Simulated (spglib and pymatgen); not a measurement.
Space group P2/c (No. 13); a = 7.840 Å, b = 8.632 Å, c = 9.167 Å, α = 90.00°, β = 100.78°, γ = 90.00°

| atom | site | symmetry | x | y | z |
|---|---|---|---|---|---|
| Cs | 2f | 2 | 0.5000 | 0.2285 | 0.2500 |
| Mo | 4g | 1 | 0.2094 | 0.2348 | 0.5677 |
| P | 4g | 1 | 0.1480 | 0.5602 | 0.3622 |
| P | 2e | 2 | 0.0000 | 0.0446 | 0.2500 |
| O | 2e | 2 | 0.0000 | 0.4651 | 0.2500 |
| O | 4g | 1 | 0.4166 | 0.1657 | 0.5810 |
| O | 4g | 1 | 0.0544 | 0.6718 | 0.4493 |
| O | 4g | 1 | 0.2605 | 0.6412 | 0.2650 |
| O | 4g | 1 | 0.2584 | 0.4388 | 0.4586 |
| O | 4g | 1 | 0.1172 | 0.0526 | 0.6689 |
| O | 4g | 1 | 0.1215 | 0.1489 | 0.3603 |

Problem. Do the factor-group analysis of the Γ-point phonons.

Solution. Point group 2/m, 38 atoms in the primitive cell, 114 modes. Γ = 27Ag + 30Bg + 27Au + 30Bu. Acoustic: Au + 2Bu. IR active: 26Au + 28Bu. Raman active: 27Ag + 30Bg. Silent: none. (Labels as in phonopy's character tables, standard setting.)

Coordinates from mp-559919 of the Materials Project (computed, not measured). (spglib and pymatgen; tolerance 0.01 Å.)
